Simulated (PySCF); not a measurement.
C2H2, neutral, multiplicity 1. Atoms are numbered in the order given.

```xyz
4

C      0.0000     0.0000    -0.4747
C      0.0000     0.0000     0.8158
H      0.0000    -0.9401    -1.0233
H      0.0000     0.9401    -1.0233
```
Charge 0, spin multiplicity 1.

Geometry optimised at PBE0-D3(BJ)/def2-TZVPD. The isomer is the one that the SMILES or the coordinates give; other isomers of the formula were not compared.

Computed with PBE0-D3(BJ)/def2-TZVPD (PySCF).

Frequencies are harmonic and unscaled.

Computed harmonic wavenumbers and intensities:
| mode | ν (cm⁻¹) | IR (km/mol) | Raman (Å⁴/amu) | depolarisation | moving atoms (share of kinetic energy) |
|---|---|---|---|---|---|
| 1 | 278 | 7.9 | 0.0 | – | H 73 %, C 27 % |
| 2 | 749 | 78.5 | 0.5 | 0.75 | H 73 %, C 27 % |
| 3 | 1201 | 26.8 | 13.9 | 0.42 | H 92 %, C 8 % |
| 4 | 1728 | 92.3 | 39.3 | 0.07 | C 93 % |
| 5 | 3136 | 53.9 | 92.2 | 0.07 | H 94 % |
| 6 | 3220 | 23.9 | 34.5 | 0.75 | H 90 %, C 10 % |
